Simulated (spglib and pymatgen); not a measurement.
Film: Ba3In2MoO9, P-3m1 (No. 164), a = b = 5.9578 Å, c = 7.3199 Å, α = β = 90.00°, γ = 120.00°.

Substrate: Cu, Fm-3m (No. 225), a = b = c = 3.5774 Å, α = β = γ = 90.00°; face (110).

Problem. How well do low-index faces of Ba3In2MoO9 match Cu (110)? Give a small common cell within about 3 % in length and 1 % in angle.

Solution. One answer among several that fit: lattice matching after Zur and McGill, cells up to 250 Å², about 3 % in length and 1 % in angle, strain as put on the film; geometry alone, chemistry at the interface ignored.

```json
[
 {"film face": "(001)", "film meshes": "6", "substrate meshes": "20", "area (Å²)": "181.0", "side 1 (Å)": "10.12", "side 2 (Å)": "17.89", "angle (°)": "90.0", "strain 1 (%)": "-1.9", "strain 2 (%)": "+0.1"},
 {"film face": "(100)", "film meshes": "3", "substrate meshes": "14", "area (Å²)": "126.7", "side 1 (Å)": "7.15", "side 2 (Å)": "17.71", "angle (°)": "90.0", "strain 1 (%)": "-2.3", "strain 2 (%)": "-0.9"},
 {"film face": "(110)", "film meshes": "1", "substrate meshes": "8", "area (Å²)": "72.4", "side 1 (Å)": "7.15", "side 2 (Å)": "10.12", "angle (°)": "90.0", "strain 1 (%)": "-2.3", "strain 2 (%)": "-1.9"},
 {"film face": "(012)", "film meshes": "3", "substrate meshes": "24", "area (Å²)": "217.2", "side 1 (Å)": "12.39", "side 2 (Å)": "17.53", "angle (°)": "90.0", "strain 1 (%)": "-2.0", "strain 2 (%)": "-1.9"}
]
```

Cu: Structure: Materials Project mp-30, relaxed with DFT.

The structure is the DFT-relaxed one (GGA, GGA+U or r2SCAN) of Materials Project entry mp-1228643. (spglib and pymatgen; tolerance 0.01 Å.)
